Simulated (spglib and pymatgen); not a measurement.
Cs₂InAgCl₆: a form to analyse

```cif
data_Ag4Cl24Cs8In4
_chemical_formula_sum 'Cs8 In4 Ag4 Cl24'
_space_group_name_H-M_alt 'Fm-3m'
_space_group_IT_number 225
_space_group_name_Hall '-F 4 2 3'
_cell_length_a 10.68040
_cell_length_b 10.68040
_cell_length_c 10.68040
_cell_angle_alpha 90.000
_cell_angle_beta 90.000
_cell_angle_gamma 90.000
loop_
_atom_site_label
_atom_site_type_symbol
_atom_site_symmetry_multiplicity
_atom_site_Wyckoff_symbol
_atom_site_fract_x
_atom_site_fract_y
_atom_site_fract_z
_atom_site_occupancy
Cs1 Cs 8 c 0.25000 0.25000 0.25000 1
In1 In 4 a 0.00000 0.00000 0.00000 1
Ag1 Ag 4 b 0.50000 0.50000 0.50000 1
Cl1 Cl 24 e 0.00000 0.00000 0.24064 1
```

### Question
With the formal charges Cs +1, In +3, Ag +1, Cl -1, give the electrostatic site potentials and the Ewald energy per formula unit.

### Answer
Ewald energy -73.38 eV per Cs2InAgCl6 (-7080 kJ/mol). Potentials: Cs (8c) -7.26 V, In (4a) -22.39 V, Ag (4b) -11.08 V, Cl (24e) 9.00 V (zero of potential: the cell average). This is the point-charge term alone, without repulsion, polarisation or covalency.

Structure: Materials Project mp-1096926, relaxed with DFT. Analysis: spglib and pymatgen, 0.01 Å.
